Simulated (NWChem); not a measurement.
A series in which one site is exchanged, each optimised at PBE0/def2-SVP with NWChem, gas phase unless a solvent is named.  Shieldings are non-relativistic GIAO values without spin-orbit effects.

A: CB(Cl)Cl (CH3BCl2; site = B)
B: [CH3][Sc]([Cl])[Cl] (CH3Cl2Sc; site = Sc)
C: [CH3][Al]([Cl])[Cl] (CH3AlCl2; site = Al)
D: [CH3][Ga]([Cl])[Cl] (CH$_{3}$Cl$_{2}$Ga; site = Ga)

Question: Rank them by 13C shift against tetramethylsilane, KT2/pcSseg-1 (ppm), lowest first.

Answer: C (-7.0), D (4.2), A (16.1), B (62.5)
